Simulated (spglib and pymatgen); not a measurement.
DyInCu in P-62m

Space group P-62m (No. 189); a = b = 7.4194 Å, c = 3.9161 Å, α = β = 90.00°, γ = 120.00°

```tsv
atom	site	symmetry	x	y	z
Dy	3g	m2m	0.5895	0.5895	0.5000
In	3f	m2m	0.2536	0.2536	0.0000
Cu	1b	-62m	0.0000	0.0000	0.5000
Cu	2c	-6..	0.3333	0.6667	0.0000
```

Problem. What layers does a cut along (100) meet, and what is the surface unit cell?

Solution. Surface mesh 3.916 Å × 7.419 Å, angle 90.0°, area 29.06 Å². The stacking repeats (up to a lateral shift) every 6.425 Å. Layers (atoms within 0.1 Å grouped), per mesh:

```json
[
 {"layer": "1", "height (Å)": "0.00", "atoms": "In", "gap to next (Å)": "0.51"},
 {"layer": "2", "height (Å)": "0.51", "atoms": "Cu", "gap to next (Å)": "0.50"},
 {"layer": "3", "height (Å)": "1.01", "atoms": "Dy", "gap to next (Å)": "1.15"},
 {"layer": "4", "height (Å)": "2.16", "atoms": "Dy", "gap to next (Å)": "0.50"},
 {"layer": "5", "height (Å)": "2.65", "atoms": "Cu", "gap to next (Å)": "0.51"},
 {"layer": "6", "height (Å)": "3.17", "atoms": "In", "gap to next (Å)": "1.63"},
 {"layer": "7", "height (Å)": "4.80", "atoms": "In Cu Dy", "gap to next (Å)": "1.63"}
]
```

Structure: Materials Project mp-1080594, relaxed with DFT. By spglib and pymatgen, symprec 0.01 Å.
